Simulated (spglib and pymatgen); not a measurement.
```cif
data_C4Mn12
_chemical_formula_sum 'Mn12 C4'
_space_group_name_H-M_alt 'Pnma'
_space_group_IT_number 62
_space_group_name_Hall '-P 2ac 2n'
_cell_length_a 4.93946
_cell_length_b 6.70420
_cell_length_c 4.43668
_cell_angle_alpha 90.000
_cell_angle_beta 90.000
_cell_angle_gamma 90.000
loop_
_space_group_symop_operation_xyz
  'x, y, z'
  '-x, -y, -z'
  '-x+1/2, -y, z+1/2'
  'x+1/2, y, -z+1/2'
  'x+1/2, -y+1/2, -z+1/2'
  '-x+1/2, y+1/2, z+1/2'
  '-x, y+1/2, -z'
  'x, -y+1/2, z'
loop_
_atom_site_label
_atom_site_type_symbol
_atom_site_symmetry_multiplicity
_atom_site_Wyckoff_symbol
_atom_site_fract_x
_atom_site_fract_y
_atom_site_fract_z
_atom_site_occupancy
Mn1 Mn 8 d 0.18543 0.06584 0.15789 1
Mn2 Mn 4 c 0.03140 0.25000 0.66044 1
C1 C 4 c 0.37841 0.25000 0.43439 1
```

Problem. Do the factor-group analysis of the Γ-point phonons.

Solution. Point group mmm, 16 atoms in the primitive cell, 48 modes. Γ = 7Ag + 5B1g + 7B2g + 5B3g + 5Au + 7B1u + 5B2u + 7B3u. Acoustic: B1u + B2u + B3u. IR active: 6B1u + 4B2u + 6B3u. Raman active: 7Ag + 5B1g + 7B2g + 5B3g. Silent: 5Au. (Labels as in phonopy's character tables, standard setting.)

Coordinates from mp-1188188 of the Materials Project (computed, not measured). Worked out with spglib and pymatgen to 0.01 Å.
